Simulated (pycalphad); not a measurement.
All values are pycalphad results on the COST 507 light-alloy database (1999) (1 atm), not direct measurements. The data set is of 1999 and partly superseded. Kinetics are ignored, which matters at the lower temperatures.

Ni-2.453Cu (wt.%): equilibrium cooling sequence

```tsv
T (K)	phases above	phases below
1721.4	liquid	fcc + liquid
1719.6	fcc + liquid	fcc
```

Changes were sought between steps of 50 K, so a narrower field can be missed.
